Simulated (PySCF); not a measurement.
Gas-phase reaction: 4 N + 6 SiH4 → 3 H3SiNH2 + trisilylamine

Energies from PySCF, thermal terms from the rigid-rotor harmonic-oscillator model, ideal gas at 1 bar. † marks an energy on the PBE0/def2-TZVP geometry and frequencies; other levels use their own. 6-31G* has spherical d functions here. Open shells (unrestricted): N (multiplicity 4); the rest are closed-shell singlets. H3SiNH2: computed as isolated molecules; such fragments, hydroxides, amides, oligomers or adducts are transient or little studied in the gas.

HF/6-31G* gives ΔH°(298 K) = -1072 kJ.

**Question.** What do PBE/def2-SVP, r2SCAN/def2-TZVP†, PBE0/def2-SVP† give?

**Answer.** PBE/def2-SVP: -2350 kJ; r2SCAN/def2-TZVP†: -2252 kJ; PBE0/def2-SVP†: -2236 kJ. For scale, ΔH°(298 K) is -1072 kJ at this level, -2313 kJ at ωB97M-V/def2-TZVP†, and runs from -2807 to -1072 kJ over the 17 levels computed († marks an energy on the PBE0/def2-TZVP geometry).
